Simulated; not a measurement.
Parameter sweep on TlI (Cmcm, 4 atoms in the cell)

```xyz
4
Lattice="2.3377 -6.5441 0.0000 2.3377 6.5441 0.0000 0.0000 0.0000 5.2437" Properties=species:S:1:pos:R:3 pbc="T T T"
Tl     2.3377     1.4195     3.9327
Tl     2.3377    -1.4195     1.3109
I      2.3377     4.7640     3.9327
I      2.3377    -4.7640     1.3109
```

Base run A: PBEsol, default PAW files made with PBE run with an electronic-structure code, self-consistent single point.

Its settings: basis.ecutwfc = 420 eV; kpoints.mp_grid.grid = 7 7 6; hamiltonian.xc = pbesol; hamiltonian.pseudopotentials = {kind: paw} (the program's default PAW files); scf.occupations.method = fermi_dirac; scf.occupations.width = 0.02 eV.

The starting cell comes from a database of computed structures (which also holds hypothetical and non-ambient phases and stackings), without a prior relaxation at this level. Spin-orbit coupling is off. The program's pressure includes its estimate of the finite-basis (Pulay) stress.

ΔF is the free energy per atom less that of run A. 

Runs:
- B: scf.mixing.preconditioner: default (the program chose Resta) → none
- C: scf.mixing.preconditioner: default (the program chose Resta) → kerker
- D: scf.mixing.preconditioner: default (the program chose Resta) → kerker_dos
- E: scf.mixing.preconditioner: default (the program chose Resta) → resta; scf.mixing.eps_inf: default → 10
- F: scf.mixing.preconditioner: default (the program chose Resta) → ldos
- G: scf.mixing.preconditioner: default (the program chose Resta) → local_kerker
- H: scf.mixing.preconditioner: default (the program chose Resta) → kerker; scf.mixing.q_tf: default → 0.2
- I: scf.mixing.preconditioner: default (the program chose Resta) → kerker; scf.mixing.q_tf: default → 0.5
- J: scf.mixing.preconditioner: default (the program chose Resta) → kerker; scf.mixing.q_tf: default → 1.5

```tsv
run	ΔF (meV/atom)	pressure (GPa)	largest force (eV/Å)	gap on the mesh (eV)	iterations
A	0.00	-1.26	0.053	2.178	6
B	0.00	-1.26	0.052	2.178	7
C	0.00	-1.26	0.052	2.178	8
D	0.00	-1.26	0.052	2.178	7
E	0.00	-1.26	0.053	2.178	7
F	0.00	-1.26	0.052	2.178	7
G	0.00	-1.26	0.052	2.178	6
H	0.00	-1.26	0.052	2.178	6
I	0.00	-1.26	0.052	2.178	6
J	0.00	-1.26	0.052	2.178	6
```

Runs B, C, D, E, F, G, H, I, J gave the same state as A (within 1 meV/atom).

Keys are those of the program.
